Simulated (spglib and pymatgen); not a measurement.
Space group C2/m (No. 12); a = 14.447 Å, b = 4.800 Å, c = 10.812 Å, α = γ = 90.00°, β = 91.17°

```
atom  site  symmetry       x       y       z
----  ----  --------  ------  ------  ------
Ta      4i         m  0.0869  0.5000  0.2215
Ta      4i         m  0.0811  0.0000  0.7826
Ta      4i         m  0.2518  0.0000  0.2194
Ta      4i         m  0.4175  0.0000  0.0684
Ta      4i         m  0.0839  0.0000  0.0744
Ta      4i         m  0.2513  0.5000  0.0701
Te      4i         m  0.0876  0.0000  0.3667
Se      4i         m  0.2444  0.0000  0.6685
Se      4i         m  0.4196  0.0000  0.3276
```

**Question.** How many optical modes are there at Γ, of which symmetry, and which show in IR and Raman spectra?

**Answer.** Point group 2/m, 18 atoms in the primitive cell, 54 modes. Γ = 18Ag + 9Bg + 9Au + 18Bu. Acoustic: Au + 2Bu. IR active: 8Au + 16Bu. Raman active: 18Ag + 9Bg. Silent: none. (Labels as in phonopy's character tables, standard setting.)

Coordinates from mp-1218083 of the Materials Project (computed, not measured). By spglib and pymatgen, symprec 0.01 Å.
